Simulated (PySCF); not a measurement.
Method: TPSSh-D3(BJ)/def2-TZVP // TPSS-D3(BJ)/def2-SVP (PySCF). Gas-phase values, no solvent. 

Reference species: [Ti(Br)(H)3] (neutral, multiplicity 1).

| Property | Value |
|---|---|
| charge on the central atom (Mulliken) | 0.72 e |
| mean distance from the central atom to its bonded neighbours | 1.850 Å |

Changed species: [Ti(Br)3(H)] (1 of 4 Br replaced by H; the reference has 3 of 4 Br replaced by H).

**Question.** What does the change do to the charge on the central atom (Mulliken) and mean distance from the central atom to its bonded neighbours?

**Answer.** the charge on the central atom (Mulliken) rises by 0.14 e, to 0.86 e; the mean distance from the central atom to its bonded neighbours rises by 0.310 Å, to 2.160 Å.
